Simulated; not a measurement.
An input for the program (Rb2CdSe2O6 (R-3m)):

```yaml
crystal:
  lattice:
    - [2.87515, 1.6599686265, 6.5561666667]
    - [-2.87515, 1.6599686265, 6.5561666667]
    - [0.0, -3.3199372529, 6.5561666667]
  atoms:
    - { symbol: Rb, position: [0.8022665693, 0.8022665693, 0.8022665693] }
    - { symbol: Rb, position: [0.1977334307, 0.1977334307, 0.1977334307] }
    - { symbol: Cd, position: [0.0, 0.0, 0.0] }
    - { symbol: Se, position: [0.6258540386, 0.6258540386, 0.6258540386] }
    - { symbol: Se, position: [0.3741459614, 0.3741459614, 0.3741459614] }
    - { symbol: O, position: [0.7448088786, 0.27651698, 0.7448088786] }
    - { symbol: O, position: [0.7448088786, 0.7448088786, 0.27651698] }
    - { symbol: O, position: [0.27651698, 0.7448088786, 0.7448088786] }
    - { symbol: O, position: [0.2551911214, 0.72348302, 0.2551911214] }
    - { symbol: O, position: [0.72348302, 0.2551911214, 0.2551911214] }
    - { symbol: O, position: [0.2551911214, 0.2551911214, 0.72348302] }
kpoints:
  mp_grid: { grid: [4, 4, 4] }
hamiltonian:
  xc: pbe
  pseudopotentials: { kind: paw, paw: { folder: soft_1 } }
scf:
  occupations: { method: fixed }
gw:
  n_empty_bands: 305
  ecut_chi: 220
  qp_bands: [v1, c1]
  qp_kpoints: []
  bse:
    transition_bands: [v18, c7]
    qp_source: scissors
    spin: singlet
    broadening: 0.15
    e_max: 12
    de: 0.1
    n_excitons: 12
    scissors: 1.865
```

```sh
dft run input.yaml --threads 2 --pin off --max-ram 92160MiB --backend cuda --events-out ev --progress --plain --runs-dir out --devices 1 --max-vram 13GiB
```

**Question.** Estimate wall time and host memory on 1 × NVIDIA H100 80GB HBM3 (shared by 6 runs) with 2 threads of AMD EPYC 7R13 (Zen 3), shared host.

It took 48 s; on shared hardware allow 24 s to 95 s. Peak host memory was 4.5 GiB. The sizes that set the cost: 3717 plane waves a state, 13 irreducible k points, 358 bands summed, 1389 plane waves in the screening, 8064 rows in the electron-hole matrix and 11 SCF cycles.

The kernel grows as the square of the matrix size, and full diagonalisation as its cube.

[Paths, hosts, dates, memory and timing lines, banners, echoed tables and standing remarks are left out of the program output.]

[Logs are printed without paths, hosts, clocks, repeated set-up lines and the standing remarks that a program may print on its own settings, such as how far it seeks lower states.]

[Runs of the session that timed out or met a known fault of the program may be left out.]

[Cells called generated may have been cut or substituted from an entry of the Crystallography Open Database or the Materials Project.]

[Hosts, paths, dates, database ids (printed as entryN), source tags and the programs' standing remarks are cut or masked in the printed files.]
